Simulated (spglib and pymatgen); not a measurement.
Simulated powder pattern, Fe Kα, λ = 1.93735 Å (kinematic, ideal powder, no thermal factors, no anomalous dispersion; the 14 strongest lines at most, above 1 %, up to 2θ = 90°):

```json
[
 {"2θ (°)": "26.36", "I/Imax (%)": "18"},
 {"2θ (°)": "29.49", "I/Imax (%)": "100"},
 {"2θ (°)": "30.91", "I/Imax (%)": "92"},
 {"2θ (°)": "40.01", "I/Imax (%)": "28"},
 {"2θ (°)": "41.07", "I/Imax (%)": "83"},
 {"2θ (°)": "44.28", "I/Imax (%)": "74"},
 {"2θ (°)": "51.40", "I/Imax (%)": "19"},
 {"2θ (°)": "54.10", "I/Imax (%)": "40"},
 {"2θ (°)": "61.19", "I/Imax (%)": "32"},
 {"2θ (°)": "64.42", "I/Imax (%)": "24"},
 {"2θ (°)": "72.55", "I/Imax (%)": "16"},
 {"2θ (°)": "73.16", "I/Imax (%)": "16"},
 {"2θ (°)": "78.59", "I/Imax (%)": "15"},
 {"2θ (°)": "79.30", "I/Imax (%)": "24"}
]
```

Question: Pick the candidate that matches the pattern.
A. Cs2MnCl6, Fm-3m (No. 225), a = b = c = 10.2733 Å, α = β = γ = 90.00°
B. Cs2MnCl4, I4/mmm (No. 139), a = b = 5.1402 Å, c = 16.9905 Å, α = β = γ = 90.00°
C. NaMnCl3, R-3, hexagonal axes (No. 148), a = b = 6.5747 Å, c = 18.5240 Å, α = β = 90.00°, γ = 120.00°
D. Li2MnCl4, Imma (No. 74), a = 7.3556 Å, b = 7.4517 Å, c = 10.3684 Å, α = β = γ = 90.00°

Answer: B, Cs2MnCl4, I4/mmm (No. 139), a = b = 5.1402 Å, c = 16.9905 Å, α = β = γ = 90.00°

Other candidates: Cs2MnCl6, DFT-relaxed, Materials Project mp-1205772; Li2MnCl4, DFT-relaxed, Materials Project mp-34148; NaMnCl3, DFT-relaxed, Materials Project mp-27176.

Coordinates from mp-1025252 of the Materials Project (computed, not measured). (spglib and pymatgen; tolerance 0.01 Å.)
